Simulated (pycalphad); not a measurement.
All values are pycalphad results on the COST 507 light-alloy database (1999) (1 atm), not direct measurements. These are 1990s assessments: newer ones move some temperatures and phases. Amounts are mole fractions of atoms.

Q: Give the equilibrium state of Fe-0.6226Al (wt.%) at 1275 K.

A: bcc, fraction 0.619, with 0.71 Al wt.%; fcc, fraction 0.381, with 0.48 Al wt.%.
